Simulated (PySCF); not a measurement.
Gas-phase reaction: 6 AlH₂Cl ⇌ 4 AlH₃ + Cl₂ + 2 AlCl₂

Energies from PySCF, thermal terms from the rigid-rotor harmonic-oscillator model, ideal gas at 1 bar. † marks an energy on the PBE0/def2-TZVP geometry and frequencies; other levels use their own. MP2 and CCSD(T) freeze the core. 6-31G* has spherical d functions here. Open shells (unrestricted): AlCl₂ (multiplicity 2); the rest are closed-shell singlets. B3LYP is the form with VWN-RPA correlation. AlH₂Cl, AlH₃: computed as isolated molecules; such fragments, hydroxides, amides, oligomers or adducts are transient or little studied in the gas. MP2 isn't extrapolated to the basis-set limit; its ΔH°(298 K) is 809.9 kJ in def2-SVP and 789.9 kJ in def2-TZVPP. CCSD(T) isn't extrapolated to the basis-set limit; its ΔH°(298 K) is 792.1 kJ in def2-SVP and 774.5 kJ in def2-TZVPP. The harmonic model lacks anharmonicity and excited electronic states, which grow with temperature; levels with a mode under 35 cm⁻¹ are left out.

ΔH° and ΔS° at 298 K: B3LYP/6-31G* 746 kJ, 114 J/K; CCSD(T)/def2-TZVPP† 775 kJ, 113 J/K; MP2/def2-TZVPP† 790 kJ, 113 J/K.

**Question.** With the heat capacities included, give log10 K (1 bar) at 500, 600, 1000, 1800, 2000 K from B3LYP/6-31G*, CCSD(T)/def2-TZVPP†, MP2/def2-TZVPP†.

**Answer.** 
```csv
T (K),B3LYP/6-31G*,CCSD(T)/def2-TZVPP†,MP2/def2-TZVPP†
500,-72.0,-75.0,-76.6
600,-59.0,-61.6,-62.9
1000,-33.1,-34.7,-35.5
1800,-16.0,-16.9,-17.4
2000,-13.9,-14.7,-15.1
```
